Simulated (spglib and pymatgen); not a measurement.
Space group R-3m, hexagonal axes (No. 166); a = b = 4.2448 Å, c = 26.9416 Å, α = β = 90.00°, γ = 120.00°

| atom | site | symmetry | x | y | z |
|---|---|---|---|---|---|
| Sr | 3a | -3m | 0.0000 | 0.0000 | 0.0000 |
| Sn | 6c | 3m | 0.0000 | 0.0000 | 0.2092 |
| As | 6c | 3m | 0.0000 | 0.0000 | 0.4071 |

Question: List all atoms of the conventional cell.

Answer: 15 atoms, in fractional coordinates:

| atom | x | y | z |
|---|---|---|---|
| Sr | 0.0000 | 0.0000 | 0.0000 |
| Sr | 0.3333 | 0.6667 | 0.6667 |
| Sr | 0.6667 | 0.3333 | 0.3333 |
| Sn | 0.0000 | 0.0000 | 0.2092 |
| Sn | 0.0000 | 0.0000 | 0.7908 |
| Sn | 0.3333 | 0.6667 | 0.4575 |
| Sn | 0.3333 | 0.6667 | 0.8759 |
| Sn | 0.6667 | 0.3333 | 0.1241 |
| Sn | 0.6667 | 0.3333 | 0.5425 |
| As | 0.0000 | 0.0000 | 0.4071 |
| As | 0.0000 | 0.0000 | 0.5929 |
| As | 0.3333 | 0.6667 | 0.0738 |
| As | 0.3333 | 0.6667 | 0.2596 |
| As | 0.6667 | 0.3333 | 0.7404 |
| As | 0.6667 | 0.3333 | 0.9262 |

Structure: Materials Project mp-9379, relaxed with DFT. (spglib and pymatgen; tolerance 0.01 Å.)
